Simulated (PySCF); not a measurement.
Gas-phase reaction: Ga₂F₆ + 2 Cl₂ → 2 GaF + 4 ClF

Method: PySCF energies plus ideal-gas RRHO corrections (1 bar). † marks an energy on the PBE0/def2-TZVP geometry and frequencies; other levels use their own. All species are closed-shell singlets. B3LYP is the form with VWN-RPA correlation. Ga: all electrons, no relativistic terms. Ga₂F₆: computed as isolated molecules; such fragments, hydroxides, amides, oligomers or adducts are transient or little studied in the gas.

PBE/def2-SVP gives ΔH°(298 K) = 1233 kJ.

Question: What do PBE0/def2-QZVP†, BLYP/def2-TZVP†, B3LYP/def2-TZVP† give?

Answer: PBE0/def2-QZVP†: 1231 kJ; BLYP/def2-TZVP†: 1070 kJ; B3LYP/def2-TZVP†: 1157 kJ. For scale, ΔH°(298 K) is 1233 kJ at this level, 1229 kJ at ωB97M-V/def2-TZVP†, and runs from 1070 to 1437 kJ over the 18 levels computed († marks an energy on the PBE0/def2-TZVP geometry).
